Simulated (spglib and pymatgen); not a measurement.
# NaRh(SO₄)₂ in C2/m

```cif
data_Na2O16Rh2S4
_chemical_formula_sum 'Na2 Rh2 S4 O16'
_space_group_name_H-M_alt 'C2/m'
_space_group_IT_number 12
_space_group_name_Hall '-C 2y'
_cell_length_a 7.97264
_cell_length_b 5.23401
_cell_length_c 7.21793
_cell_angle_alpha 90.000
_cell_angle_beta 92.836
_cell_angle_gamma 90.000
loop_
_atom_site_label
_atom_site_type_symbol
_atom_site_symmetry_multiplicity
_atom_site_Wyckoff_symbol
_atom_site_fract_x
_atom_site_fract_y
_atom_site_fract_z
_atom_site_occupancy
Na1 Na 2 c 0.50000 0.50000 0.50000 1
Rh1 Rh 2 a 0.00000 0.00000 0.00000 1
S1 S 4 i 0.36627 0.00000 0.21535 1
O1 O 4 i 0.28349 0.00000 0.38927 1
O2 O 8 j 0.47922 0.23435 0.21098 1
O3 O 4 i 0.25626 0.00000 0.04219 1
```

Question: Decompose the zone-centre vibrations into irreducible representations and say which are IR or Raman active.

Answer: Point group 2/m, 12 atoms in the primitive cell, 36 modes. Γ = 9Ag + 6Bg + 8Au + 13Bu. Acoustic: Au + 2Bu. IR active: 7Au + 11Bu. Raman active: 9Ag + 6Bg. Silent: none. (Labels as in phonopy's character tables, standard setting.)

Coordinates from mp-1210084 of the Materials Project (computed, not measured). (spglib and pymatgen; tolerance 0.01 Å.)
